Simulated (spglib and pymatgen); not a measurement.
A powder of Rb₃ScCl₆ is cubic.

Simulated powder pattern, Cu Kα, λ = 1.54184 Å (kinematic, ideal powder, no thermal factors, no anomalous dispersion; the 18 strongest lines at most, above 1 %, up to 2θ = 90°):

| 2θ (°) | I/Imax (%) |
|---|---|
| 22.70 | 100 |
| 26.69 | 6.4 |
| 27.90 | 44 |
| 32.32 | 92 |
| 35.31 | 11 |
| 39.86 | 42 |
| 42.39 | 4.9 |
| 46.36 | 59 |
| 52.22 | 26 |
| 54.98 | 13 |
| 57.65 | 18 |
| 62.76 | 26 |
| 64.62 | 5.7 |
| 67.65 | 8.1 |
| 72.38 | 11 |
| 76.98 | 21 |
| 81.50 | 7.6 |
| 85.97 | 15 |

Q: What lattice and cell parameters give these lines?

A: With 1/d² = (h² + k² + l²)/a², the values of sin²θ stand in the ratios 8 : 11 : 12 : 16 : 19 : 24 : 27 : 32 : 40 : 44 : 48 : 56 : 59 : 64 : 72 : 80 : 88 : 96. Centring F, a = 11.0786 Å, b = 11.0786 Å, c = 11.0786 Å, α = 90.00°, β = 90.00°, γ = 90.00°. Lines: 22.70° (220), 26.69° (311), 27.90° (222), 32.32° (400), 35.31° (331), 39.86° (422), 42.39° (333)+(511), 46.36° (440), 52.22° (620), 54.98° (622), 57.65° (444), 62.76° (642), 64.62° (731)+(553), 67.65° (800), 72.38° (660)+(822), 76.98° (840), 81.50° (664), 85.97° (844). The structure behind the pattern has space group Fm-3m (No. 225); the lines alone need not fix it.

The structure is the DFT-relaxed one (GGA, GGA+U or r2SCAN) of Materials Project entry mp-1110692. Worked out with spglib and pymatgen to 0.01 Å.
